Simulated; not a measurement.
# 1T-HgClI bilayer (AA) in a perpendicular field, part 2 of 4

Aim: how the 1T-HgClI bilayer (AA) screens a field along its normal, and what the field does to its bands. A positive field points along +c.

Plane-wave DFT, RPBE-D3(BJ), built-in PAW (the session's first sound run).

So far. Step 2 (Relaxing the slab): The lattice constant a goes from 3.451 to 3.882 Å.

### Step 3. Single point, field 0

A sawtooth potential applies the field, turning back in the middle of the vacuum. With the dipole correction the typed value is the field outside the slab. The induced dipole is small, so the SCF threshold is tight.

The cell differs from the one that the last finished run ended in (c 41.822 → 27.268 Å).

File input.yaml:

```yaml
crystal:
  lattice:
    - [3.8824875571, 0.0, 0.0]
    - [-1.9412437785, 3.3623328543, 0.0]
    - [0.0, 0.0, 27.2681529301]
  atoms:
    - { symbol: I, position: [0.6666666667, 0.3333333333, 0.3300553588] }
    - { symbol: Hg, position: [0.0, 0.0, 0.3956671375] }
    - { symbol: Cl, position: [0.3333333333, 0.6666666667, 0.4492811398] }
    - { symbol: I, position: [0.6666666667, 0.3333333333, 0.5504924701] }
    - { symbol: Hg, position: [0.0, 0.0, 0.6158852013] }
    - { symbol: Cl, position: [0.3333333333, 0.6666666667, 0.6699446412] }
kpoints:
  mp_grid: { grid: [18, 18, 1] }
  band_path:
    path: [[0, 0, 0], [0.5, 0, 0], [0.33333333, 0.33333333, 0], [0, 0, 0]]
    npoints: 16
hamiltonian:
  xc: rpbe
  dispersion: d3bj
scf:
  occupations: { method: fermi_dirac, width: 0.02585 }
  convergence: { dr2_threshold: 1.0e-10 }
efield:
  axis: 3
  dipole_correction: true
  ramp_position: 0.97
  ramp_width: 0.06
  amplitude: 0
output:
  dos: { projected: true, e_range: [-6, 5] }
  bader: true
  write_potential: true
  write_density: true
  volumetric_format: npy
  elf: true
```

The run is started by

```
$ dft run input.yaml --threads 4 --pin off --max-ram 6144MiB --backend cpu --events-out ev --progress --plain --runs-dir out
```

Numbers of over 12 decimals in the logs are rounded to 6 here.

Log:

```text
[...]
Crystal: 6 atoms, lattice volume = 355.964 Å³
Basis set: ecut = 420 eV, 7027 PW (Γ)
Bands: 53, of which v1, the nominal top of the filled ones, is band 44 counted from 1 (43 counted from 0)
Symmetry: 6 space group operations
[...]
k-points: 37 of 324 (time reversal used)
[...]
SCF iter   1: F=—  HF=-44875.480287 eV  |F-HF|=—  |Δ(HF+E_count)|=         —  Δρ=2.25e-3  dr2=5.19e-2  ethr=1.77e-3  p=-0.115 e·Å  D=-5.85e-2 V/Å  ΔV_dip=1.60 eV  dr2_dipole=6.47e-4  V_vac-E_F(+/−)=6.05/4.46 eV  ⟨swp⟩=14.3  Hψ=10852  notcnv=0  defer=22
efield: sawtooth ramp at fractional position 0.9700 (set: `efield.ramp_position`, or a place that a band, a saddle search or an elastic batch's reference lends), width 0.0600; the density the first Hamiltonian is built on has a dipole p = -0.115 e·Å; the dipole correction subtracts the counter field D = -5.85e-2 V/Å, which shifts the + side's vacuum level by +1.60 eV against the − side's; the planar-averaged density in the ramp window peaks in size at 1.1e-5 e/Å³
[...]
SCF iter   2: F=—  HF=-44875.480346 eV  |F-HF|=—  |Δ(HF+E_count)|=   5.87e-5  Δρ=1.01e-3  dr2=1.09e-2  ethr=5.90e-5  p=-0.104 e·Å  D=-5.31e-2 V/Å  ΔV_dip=1.45 eV  dr2_dipole=2.50e-3  V_vac-E_F(+/−)=5.84/4.39 eV  ⟨swp⟩=3.6  Hψ=3688  notcnv=0  defer=129
[...]
SCF iter  12: F=-44875.479332 eV  HF=-44875.479332 eV  |F-HF|=2.18e-11  |Δ(HF+E_count)|=  1.02e-10  Δρ=7.84e-8  dr2=2.64e-11  ethr=1.00e-12  p=-0.120 e·Å  D=-6.10e-2 V/Å  ΔV_dip=1.66 eV  dr2_dipole=3.50e-13  V_vac-E_F(+/−)=5.88/4.22 eV  ⟨swp⟩=14.9  Hψ=7128  notcnv=0
SCF 1 converged in 12 iterations: F = -44875.479332 eV  dr2 = 2.64e-11
[...]
NSCF: frozen V_eff on 49 k-points
efield: sawtooth ramp at fractional position 0.9700 (kept from the solve that this one continues, or follows in the run), width 0.0600; the density the first Hamiltonian is built on has a dipole p = -0.120 e·Å; the dipole correction subtracts the counter field D = -6.10e-2 V/Å, which shifts the + side's vacuum level by +1.66 eV against the − side's; the planar-averaged density in the ramp window peaks in size at 1.3e-5 e/Å³
WARN: The output density's exchange-correlation potential varies sharply where the density is thin. Do not read a vacuum level from v_tot or v_xc, or from such a field of the output density. On a cell that repeats whose density bears no net charge and no dipole along the vacuum's axis use v_es (v_loc + v_h of the components); under efield.dipole_correction with no amplitude use v_es + v_field, which holds any externa [...]
SCF converged after 12 iterations
Free energy (F): -44875.479332 eV
[...]
Internal energy: -44875.479332 eV  (E = F + TS)
E sigma→0 (E₀):  -44875.479332 eV
Fermi energy:    1.448988 eV
Dipole field:    D = -0.061029 V/Å  (p = -0.120055 e·Å, saw-weighted, corrected)
Work function:   Φ+ = 5.8793 eV   Φ− = 4.2151 eV
Levels:          The Fermi level and band energies are counted from a zero that moves with the ramp; work functions are not
[...]
--- Band table (eV; the first three rows and the last of 37) ---
  k-point 0: bands = [... 40 lower, 0.3574, 0.3574, 1.0445, 1.0445, 2.1259, 3.2857, 5.0385, 5.3968, ... 5 higher]
  k-point 1: bands = [... 40 lower, 0.1781, 0.3263, 0.8753, 1.0155, 2.2369, 3.3289, 5.1436, 5.4748, ... 5 higher]
  k-point 2: bands = [... 40 lower, -0.2485, 0.2422, 0.4838, 0.9372, 2.4644, 3.4206, 5.3057, 5.7250, ... 5 higher]
  k-point 36: bands = [... 40 lower, -1.4317, -0.7708, -0.4231, 0.1737, 2.2871, 3.1758, 5.8215, 6.6698, ... 5 higher]
--- Bader charges: 6 sites ---
  site symbol  charge [e]  shift [e]
     0      I     -0.2061     0.0000
     1     Hg      0.6532     0.0003
     2     Cl     -0.4756     0.0003
     3      I     -0.1718     0.0000
     4     Hg      0.6615     0.0003
     5     Cl     -0.4612     0.0003
  estimated error of the sums over rays = 6.1e-4 e
```

The job ended after 63 s (4 threads of AMD EPYC 7R43, shared host; peak memory 1.2 GiB; 4.1 min of CPU time).

The column dr2 measures how far the density is from self-consistency, as an energy; F and HF (Harris–Foulkes) agree once it is small.

Numbers from this step:

```
dipole along the normal            : -0.1201 e·Å
gap along the path                 : 0.8079 eV
smallest direct gap along the path : 1.081 eV
step between the vacuum levels     : 1.664 eV
ionisation energy, upper face      : 6.284 eV
electron affinity, upper face      : 5.476 eV
ionisation energy, lower face      : 4.620 eV
gap, the smaller of path and mesh  : 0.8079 eV
```

Running mean over a fixed 2.7 Å (it still follows the layers) of the planar mean; the ramp of the sawtooth is left out. Electron's electrostatic potential energy less the Fermi level against z:

```csv
z (Å),electron's electrostatic potential energy less the Fermi level (eV)
4,4.21
5,4.21
6,4.16
7,3.18
8,0.542
9,-2.56
10,-5.44
11,-6.11
12,-4.09
13,-0.694
14,0.234
15,-1.91
16,-4.72
17,-5.29
18,-3.19
19,1.24
20,4.84
21,5.84
22,5.88
23,5.88
24,5.88
```

The density of states has structure finer than the step of the table below, so its rows give means over 0.25 eV, whole bins alone (the curve runs from -6 to 2.38 eV). Peaks (eV: height): -5.340: 16.1, -4.130: 10.5, -2.530: 12.9, -2.310: 9.87, -2.220: 19.6, -1.480: 17.4, -1.340: 19.7.

The density of states by energy, zero at the Fermi level of the run, which the smearing sets inside the gap; means over each step:

```csv
energy (eV),density of states (states/eV a cell)
-5.75,0.463
-5.50,3.21
-5.25,5.65
-5.00,2.14
-4.75,1.65
-4.50,3.05
-4.25,4.81
-4.00,6.56
-3.75,4.99
-3.50,5.92
-3.25,4.79
-3.00,5.29
-2.75,4.54
-2.50,7.20
-2.25,5.85
-2.00,2.05
-1.75,3.83
-1.50,6.78
-1.25,6.26
-1.00,2.57
-0.75,1.29
-0.50,0.818
-0.25,0
0.00,0
0.25,2.5e-5
0.50,0.846
0.75,2.43
1.00,2.54
1.25,2.66
1.50,1.65
1.75,2.71
2.00,3.17
2.25,0
```

Projected DOS per atom over height of the atomic layer and energy from the Fermi level. Layers: I Hg Cl I Hg Cl from below.

Values in states/eV, 22 rows by 6 columns, each cell a mean:
```
0.01 0.02 0.02 0.35 0.62 0.22
0.02 0.05 0.04 0.64 1.25 0.45
0.20 0.37 0.14 0.31 0.66 0.24
0.72 1.37 0.48 0.04 0.07 0.03
0.36 0.76 0.27 0.02 0.03 0.02
0.02 0.05 0.02 0.00 0.00 0.00
0.00 0.00 0.00 0.00 0.00 0.00
0.00 0.00 0.00 0.58 0.04 0.04
0.02 0.01 0.02 1.53 0.14 0.21
0.91 0.09 0.20 2.47 0.38 0.81
1.48 0.17 0.42 2.00 0.36 0.86
1.72 0.23 0.38 0.20 0.05 0.19
2.29 0.43 1.00 0.73 0.16 2.13
0.90 0.15 0.38 0.68 0.18 2.26
0.32 0.06 0.71 1.21 0.18 2.67
1.00 0.15 2.14 0.78 0.14 1.27
1.11 0.22 2.58 0.82 0.13 0.98
1.03 0.19 1.96 0.61 0.09 0.60
0.61 0.14 0.95 0.14 0.03 0.12
0.60 0.11 0.67 0.36 0.48 0.30
0.23 0.05 0.26 0.95 2.07 1.00
0.26 0.41 0.27 0.02 0.02 0.00
```
Columns: height of the atomic layer (Å) from 9 to 18.3 (not evenly spaced); rows upwards: energy from the Fermi level (eV) from -5.96 to 2.32.

Electronic bands along the path, in eV, zero at the Fermi level of the run, which the smearing sets inside the gap:

```csv
point,band 41,band 42,band 43,band 44,band 45,band 46,band 47,band 48
Γ,-1.09,-1.09,-0.40,-0.40,0.68,1.84,3.59,3.95
halfway,-2.53,-1.57,-1.50,-0.78,1.16,2.03,3.87,4.67
M,-2.24,-1.75,-1.46,-0.98,0.40,1.24,3.76,4.50
halfway,-2.45,-2.22,-1.58,-1.34,0.77,1.52,4.38,5.14
K,-2.88,-2.22,-1.87,-1.28,0.84,1.73,4.37,5.22
halfway,-2.47,-2.01,-1.43,-1.22,1.28,2.04,4.20,4.99
Γ,-1.09,-1.09,-0.40,-0.40,0.68,1.84,3.59,3.95
```

ELF in the ca plane at fractional y = 0.000, with atoms of Hg within 0.2 Å of it. It is the smooth field of the valence electrons, not physical close to the nuclei.

Ten even steps from '0' (0.00) to '9' (0.77), each cell a mean:
```
00000000000000011357875310000000124677642000
00000000000012222245654210000122223566421100
00000000001246776323332233101477642333223442
00000000002579998732113687301699975211247875
00000000013689999851015898412799986211379997
00000000013689999841114798412799986211268986
00000000001368987522222465201588863222135664
00000000000124554234542111000245432455321221
00000000000000112256765210000001124666531000
00000000000000001367976310000000125688642000
```
Columns run along c (16.0 Å, from fractional 0.13 to 0.72 of the cell), rows up along a (3.9 Å). Atoms in or near the plane, at fractional coordinates: Hg at (0.40, 0.00), Hg at (0.62, 0.00).

Valence density in the ca plane at fractional y = 0.000, with atoms of Hg within 0.2 Å of it. It is the smooth field of the valence electrons, not physical close to the nuclei.

Ten steps, logarithmic in the rise over the least value, from '0' (0 e/Å³) to '9' (16 e/Å³), each cell a mean:
```
00000000000000001368986210000000125899741000
00000000000000011246764210000001113576521000
00000000000001111123322110000011112233211100
00000000000001222211111111100122221111111110
00000000000011222211011222100122221100112210
00000000000011222211111221100122221111112210
00000000000001122112211111000112221122111110
00000000000000111234542110000011112455321000
00000000000000001257875210000000124788631000
00000000000000001369996310000000125899741000
```
Columns run along c (16.0 Å, from fractional 0.13 to 0.72 of the cell), rows up along a (3.9 Å). Atoms in or near the plane, at fractional coordinates: Hg at (0.40, 0.00), Hg at (0.62, 0.00).

Electrostatic potential energy in the ca plane at fractional y = 0.000, with atoms of Hg within 0.2 Å of it. With pseudopotentials it is smooth inside the atoms' cores, unlike the true potential.

Ten even steps from '0' (-44 eV) to '9' (6 eV), each cell a mean:
```
99999999999999999720002799999999984000168999
99999999999999999862126899999999987311489999
99999999999999999887778999999999998877899999
99999999999999888899999999999988889999999999
99999999999998877899999999999987789999999999
99999999999999878899999999999987789999999999
99999999999999888988889999999998899888999999
99999999999999999875457899999999998644789999
99999999999999999840004899999999986100279999
99999999999999999710002799999999984000058999
```
Columns run along c (16.0 Å, from fractional 0.13 to 0.72 of the cell; values clipped at the 3rd and 97th percentile), rows up along a (3.9 Å). Atoms in or near the plane, at fractional coordinates: Hg at (0.40, 0.00), Hg at (0.62, 0.00).

The gap is 0.81 eV, with the valence edge 6.28 eV and the conduction edge 5.48 eV under the upper vacuum level. Spin-orbit coupling, left out in this run, matters for the bands of elements this heavy.

### Step 4. Atoms held, field 0.03 V/Å

input.yaml: that of step 3 with these lines changed.

```diff
@@ -28,6 +28,4 @@
   ramp_width: 0.06
-  amplitude: 0
+  amplitude: 0.03
 output:
-  dos: { projected: true, e_range: [-6, 5] }
-  bader: true
   write_potential: true
@@ -35,2 +33 @@
   volumetric_format: npy
-  elf: true
```

Log:

```text
[...]
Crystal: 6 atoms, lattice volume = 355.964 Å³
Basis set: ecut = 420 eV, 7027 PW (Γ)
Bands: 53, of which v1, the nominal top of the filled ones, is band 44 counted from 1 (43 counted from 0)
Symmetry: 6 space group operations
[...]
k-points: 37 of 324 (time reversal used)
[...]
k-point 0: bands = [... 40 lower, 0.3351, 0.3351, 1.0499, 1.0499, 2.1096, 3.2917, 4.9897, 5.3297, ... 5 higher]
  k-point 1: bands = [... 40 lower, 0.1559, 0.3042, 0.8805, 1.0210, 2.2203, 3.3354, 5.0802, 5.4234, ... 5 higher]
  k-point 2: bands = [... 40 lower, -0.2704, 0.2201, 0.4888, 0.9426, 2.4467, 3.4285, 5.2224, 5.6985, ... 5 higher]
  k-point 36: bands = [... 40 lower, -1.4449, -0.7886, -0.4162, 0.1780, 2.2693, 3.1827, 5.8010, 6.6487, ... 5 higher]
[key lines of the parts left out:]
SCF converged after 13 iterations
Free energy (F): -44875.476059 eV
Fermi energy:    1.442678 eV
Dipole field:    D = -0.049915 V/Å  (p = -0.098191 e·Å, saw-weighted, corrected)
```

The job ended after 50 s (4 threads; peak memory 1.2 GiB).

The dipole is -0.0982 e·Å, 0.0219 e·Å from its value without field, and the gap 0.784 eV.

### Step 5. Single point, field -0.03 V/Å

input.yaml: that of step 4 with these lines changed.

```diff
@@ -28,3 +28,3 @@
   ramp_width: 0.06
-  amplitude: 0.03
+  amplitude: -0.03
 output:
```

Log:

```text
[...]
Crystal: 6 atoms, lattice volume = 355.964 Å³
Basis set: ecut = 420 eV, 7027 PW (Γ)
Bands: 53, of which v1, the nominal top of the filled ones, is band 44 counted from 1 (43 counted from 0)
Symmetry: 6 space group operations
[...]
k-points: 37 of 324 (time reversal used)
[...]
k-point 0: bands = [... 40 lower, 0.3796, 0.3796, 1.0389, 1.0389, 2.1420, 3.2797, 5.0800, 5.4686, ... 5 higher]
  k-point 1: bands = [... 40 lower, 0.2003, 0.3486, 0.8700, 1.0099, 2.2532, 3.3223, 5.1982, 5.5325, ... 5 higher]
  k-point 2: bands = [... 40 lower, -0.2265, 0.2644, 0.4787, 0.9316, 2.4820, 3.4128, 5.3849, 5.7530, ... 5 higher]
  k-point 36: bands = [... 40 lower, -1.4184, -0.7530, -0.4299, 0.1694, 2.3048, 3.1689, 5.8418, 6.6908, ... 5 higher]
[key lines of the parts left out:]
SCF converged after 13 iterations
Free energy (F): -44875.483262 eV
Fermi energy:    1.455220 eV
Dipole field:    D = -0.072139 V/Å  (p = -0.141911 e·Å, saw-weighted, corrected)
```

Run time: 50 s. Hardware: 4 threads; peak memory 1.2 GiB.

The dipole is -0.142 e·Å, -0.0219 e·Å from its value without field, and the gap 0.831 eV.

### Step 6. Atoms held, field 0.15 V/Å

input.yaml: that of step 5 with these lines changed.

```diff
@@ -28,3 +28,3 @@
   ramp_width: 0.06
-  amplitude: -0.03
+  amplitude: 0.15
 output:
```

Log:

```text
[...]
Crystal: 6 atoms, lattice volume = 355.964 Å³
Basis set: ecut = 420 eV, 7027 PW (Γ)
Bands: 53, of which v1, the nominal top of the filled ones, is band 44 counted from 1 (43 counted from 0)
Symmetry: 6 space group operations
[...]
k-points: 37 of 324 (time reversal used)
[...]
k-point 0: bands = [... 40 lower, 0.2469, 0.2469, 1.0701, 1.0701, 2.0419, 3.3149, 4.6977, 5.1259, ... 5 higher]
  k-point 1: bands = [... 40 lower, 0.0677, 0.2160, 0.8996, 1.0412, 2.1519, 3.3608, 4.7449, 5.2663, ... 5 higher]
  k-point 2: bands = [... 40 lower, -0.3570, 0.1323, 0.5072, 0.9631, 2.3740, 3.4590, 4.8507, 5.5957, ... 5 higher]
  k-point 36: bands = [... 40 lower, -1.4959, -0.8607, -0.3885, 0.1956, 2.1974, 3.2096, 5.7172, 6.5620, ... 5 higher]
[key lines of the parts left out:]
SCF converged after 13 iterations
Free energy (F): -44875.469534 eV
Fermi energy:    1.416615 eV
Dipole field:    D = -0.005334 V/Å  (p = -0.010494 e·Å, saw-weighted, corrected)
```

Run time: 53 s. Hardware: 4 threads; peak memory 1.2 GiB.

The dipole is -0.0105 e·Å, 0.110 e·Å from its value without field, and the gap 0.692 eV.

### Step 7. Atoms held, field 0.25 V/Å

input.yaml: that of step 6 with these lines changed.

```diff
@@ -28,3 +28,3 @@
   ramp_width: 0.06
-  amplitude: 0.15
+  amplitude: 0.25
 output:
```

Log:

```text
[...]
Crystal: 6 atoms, lattice volume = 355.964 Å³
Basis set: ecut = 420 eV, 7027 PW (Γ)
Bands: 53, of which v1, the nominal top of the filled ones, is band 44 counted from 1 (43 counted from 0)
Symmetry: 6 space group operations
[...]
k-points: 37 of 324 (time reversal used)
[...]
k-point 0: bands = [... 40 lower, 0.1742, 0.1742, 1.0849, 1.0849, 1.9830, 3.3324, 4.3543, 5.0037, ... 5 higher]
  k-point 1: bands = [... 40 lower, -0.0050, 0.1434, 0.9134, 1.0560, 2.0926, 3.3803, 4.3918, 5.1494, ... 5 higher]
  k-point 2: bands = [... 40 lower, -0.4274, 0.0599, 0.5205, 0.9781, 2.3117, 3.4828, 4.4939, 5.4544, ... 5 higher]
  k-point 36: bands = [... 40 lower, -1.5353, -0.9211, -0.3659, 0.2099, 2.1370, 3.2309, 5.6457, 6.4871, ... 5 higher]
[key lines of the parts left out:]
SCF converged after 13 iterations
Free energy (F): -44875.472151 eV
Fermi energy:    1.393972 eV
Dipole field:    D = 0.031965 V/Å  (p = 0.062881 e·Å, saw-weighted, corrected)
```

It took 54 s on 4 threads; peak memory 1.2 GiB.

The dipole is 0.0629 e·Å, 0.183 e·Å from its value without field, and the gap 0.617 eV.

### Step 8. Single point, field -0.25 V/Å

input.yaml: that of step 7 with these lines changed.

```diff
@@ -28,4 +28,6 @@
   ramp_width: 0.06
-  amplitude: 0.25
+  amplitude: -0.25
 output:
+  dos: { projected: true, e_range: [-6, 5] }
+  bader: true
   write_potential: true
@@ -33 +35,2 @@
   volumetric_format: npy
+  elf: true
```

Log:

```text
[...]
Crystal: 6 atoms, lattice volume = 355.964 Å³
Basis set: ecut = 420 eV, 7027 PW (Γ)
Bands: 53, of which v1, the nominal top of the filled ones, is band 44 counted from 1 (43 counted from 0)
Symmetry: 6 space group operations
[...]
k-points: 37 of 324 (time reversal used)
[...]
k-point 36: bands = [... 40 lower, -1.3195, -0.6279, -0.4779, 0.1411, 2.4298, 3.1194, 5.9840, 6.8352, ... 5 higher]
--- Bader charges: 6 sites ---
  site symbol  charge [e]  shift [e]
     0      I     -0.1918     0.0000
     1     Hg      0.6524     0.0003
     2     Cl     -0.4814     0.0003
     3      I     -0.1651     0.0000
     4     Hg      0.6588     0.0003
     5     Cl     -0.4730     0.0003
  estimated error of the sums over rays = 5.8e-4 e
[key lines of the parts left out:]
SCF converged after 13 iterations
Free energy (F): -44875.532065 eV
Fermi energy:    1.497895 eV
Dipole field:    D = -0.153323 V/Å  (p = -0.301614 e·Å, saw-weighted, corrected)
```

It took 69 s on 4 threads; peak memory 1.2 GiB; 4.4 min of CPU time.

The dipole is -0.302 e·Å, -0.182 e·Å from its value without field, and the gap 1.007 eV.

[end of part 2 of 4]

[Logs are printed without paths, hosts, clocks, repeated set-up lines and the standing remarks that a program may print on its own settings, such as how far it seeks lower states.]

[Hosts, paths, dates, database ids (printed as entryN), source tags and the programs' standing remarks are cut or masked in the printed files.]

[Maps of the electrostatic potential energy from the program leave out the sawtooth potential of an applied field or a dipole correction, so their vacuum need not be flat; planar profiles and work functions include it.]
